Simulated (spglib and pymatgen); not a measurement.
Simulated powder pattern, Fe Kα, λ = 1.93735 Å (kinematic, ideal powder, no thermal factors, no anomalous dispersion; the 14 strongest lines at most, above 1 %, up to 2θ = 90°):

```
2θ (°)  I/Imax (%)
------  ----------
10.11          100
30.66          7.3
37.29           19
38.73           18
41.29          7.1
49.02          8.2
53.76          6.8
54.85          6.6
56.84           11
63.17          3.9
65.97          4.1
69.96          6.2
78.30          2.6
79.49          2.3
```

Task: Which structure gives this pattern?
(A) GeSe2, Fdd2 (No. 43), a = 12.3291 Å, b = 24.0320 Å, c = 7.9416 Å, α = β = γ = 90.00°
(B) Cu3Sn, Fm-3m (No. 225), a = b = c = 6.1661 Å, α = β = γ = 90.00°
(C) SnS, P-1 (No. 2), a = 4.0866 Å, b = 4.0892 Å, c = 10.9563 Å, α = 81.93°, β = 89.34°, γ = 89.99°
(D) SnSe, P4/nmm, origin choice 1 (No. 129), a = b = 4.2853 Å, c = 10.9907 Å, α = β = γ = 90.00°

Result: D, SnSe, P4/nmm, origin choice 1 (No. 129), a = b = 4.2853 Å, c = 10.9907 Å, α = β = γ = 90.00°

Other candidates: Cu3Sn, DFT-relaxed, Materials Project mp-838; GeSe2, DFT-relaxed, Materials Project mp-1190257; SnS, DFT-relaxed, Materials Project mp-727322.

Structure: Materials Project mp-8936, relaxed with DFT. Analysis: spglib and pymatgen, 0.01 Å.
